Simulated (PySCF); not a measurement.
Gas-phase reaction: 3 Cl2 + 2 C3H6 (propylene) = 6 CH2Cl

Energies from PySCF, thermal terms from the rigid-rotor harmonic-oscillator model, ideal gas at 1 bar. † marks an energy on the PBE0/def2-TZVP geometry and frequencies; other levels use their own. MP2 and CCSD(T) freeze the core. 6-31G* has spherical d functions here. Open shells (unrestricted): CH2Cl (multiplicity 2); the rest are closed-shell singlets. B3LYP is the form with VWN-RPA correlation. CH2Cl: computed as isolated molecules; such fragments, hydroxides, amides, oligomers or adducts are transient or little studied in the gas. MP2 isn't extrapolated to the basis-set limit. CCSD(T) isn't extrapolated to the basis-set limit. Warning, point group unlike the PBE0 one: CH2Cl (HF/6-31G*).

```json
[
 {"level": "B3LYP/def2-TZVP†", "ΔH°(298 K), kJ": "590"},
 {"level": "BLYP/def2-TZVP†", "ΔH°(298 K), kJ": "601"},
 {"level": "CCSD(T)/def2-SVP†", "ΔH°(298 K), kJ": "[?]"},
 {"level": "HF/6-31G*", "ΔH°(298 K), kJ": "[?]"},
 {"level": "HF/def2-TZVP†", "ΔH°(298 K), kJ": "[?]"},
 {"level": "MP2/def2-TZVPP†", "ΔH°(298 K), kJ": "647"},
 {"level": "PBE/def2-SVP", "ΔH°(298 K), kJ": "607"},
 {"level": "PBE/def2-TZVP†", "ΔH°(298 K), kJ": "604"},
 {"level": "PBE0/def2-SVP†", "ΔH°(298 K), kJ": "[?]"}
]
```

Task: Some entries are withheld; supply them.

Result: 
- CCSD(T)/def2-SVP†, ΔH°(298 K), kJ: 610
- HF/6-31G*, ΔH°(298 K), kJ: 243
- HF/def2-TZVP†, ΔH°(298 K), kJ: 304
- PBE0/def2-SVP†, ΔH°(298 K), kJ: 561
